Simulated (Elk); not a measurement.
A series of runs on SiAg₃ (P-6m2, 4 atoms in the cell)

```
SiAg3
1.0
    2.94037     0.00000     0.00000
   -1.47019     2.54643     0.00000
    0.00000     0.00000     9.22194
Si Ag
1 3
Direct
  0.00000   0.00000   0.50000
  0.00000   0.00000   0.00000
  0.33333   0.66667   0.73757
  0.33333   0.66667   0.26243
```

Base run A: Elk with LDA (PW92), all-electron FP-LAPW, Elk's shipped species files, default APW+lo basis, self-consistent single point.

Its settings: stype = 1; swidth = 0.00999582 Ha; ngridk = 8 8 3; vkloff = 0.5 0.5 0.5; maxscl = 100.

The starting cell comes from a database of computed structures (which also holds hypothetical and non-ambient phases and stackings), without a prior relaxation at this level. Values depend on the basis (sphere radii, cutoffs, local orbitals), which need not be converged.

ΔE is the total energy (no entropy term) per atom less that of run A. 

```tsv
run	mixsdb	ΔE (meV/atom)	iterations
A	default	0.00	22
B	2	-0.02	25
C	3	-0.07	22
D	8	0.00	28
E	12	0.08	28
F	20	0.10	28
```

Runs B, C, D, E, F gave the same state as A (within 1 meV/atom). The fewest iterations to that state were 22 (A, C); the most were 28.
